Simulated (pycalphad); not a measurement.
Computed with pycalphad from the COST 507 light-alloy database (1999), at 1 atm. The data set is of 1999 and partly superseded. The system is extrapolated from its subsystems; higher-order compounds may be missing. Amounts are mole fractions of atoms.

Problem. Give the equilibrium state of Mg-7.14Al-1.51Cr-2.29Cu (at.%) at 1027 °C.

Solution. liquid, fraction 0.980, with 6.7 Al, 0.02 Cr, 2.3 Cu at.%; bcc, fraction 0.020, with 26.8 Al, 73.2 Cr, <0.01 Cu at.%.

Problem. Give the equilibrium state of Mg-7.14Al-1.51Cr-2.29Cu (at.%) at 552 °C.

Solution. hcp, fraction 0.605, with 1.9 Al, <0.01 Cr, 0.01 Cu at.%; liquid, fraction 0.356, with 10.0 Al, <0.01 Cr, 6.4 Cu at.%; AL8CR5_L, fraction 0.039, with 61.5 Al, 38.5 Cr, no Cu at.%.

Database names, with the compositions (at.%) that they take in these runs: AL8CR5_L: Al 62 Cr 38. An entry "none" or "no" means that the model of the phase leaves that element out.
